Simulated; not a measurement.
Space group F-43m (No. 216); a = 4.4815 Å, b = 4.4815 Å, c = 4.4815 Å, α = 90.00°, β = 90.00°, γ = 90.00°

```csv
atom,site,symmetry,x,y,z
O,4d,-43m,0.7500,0.7500,0.7500
Ni,4a,-43m,0.0000,0.0000,0.0000
```

The cell is strained by +2 % along [001]; perpendicular directions and fractional coordinates are kept.

Problem. What space group results, and how do the sites split?

Solution. Tetragonal, point group -42m (order 8, from 24), Pearson symbol tI4. (No energy is implied.) Sites in one of the equivalent settings:

Space group I-4m2 (No. 119); a = 3.169 Å, b = 3.169 Å, c = 4.571 Å, α = 90.00°, β = 90.00°, γ = 90.00°

```json
[
 {"atom": "O", "site": "2c", "symmetry": "-4m2", "x": "0.0000", "y": "0.5000", "z": "0.2500"},
 {"atom": "Ni", "site": "2a", "symmetry": "-4m2", "x": "0.0000", "y": "0.0000", "z": "0.0000"}
]
```

Relaxed structure: PBE, magnetic, in a state not proven the lowest, no dispersion term. The cell is a decorated prototype, which may or may not be a known phase. (spglib and pymatgen; tolerance 0.01 Å.)
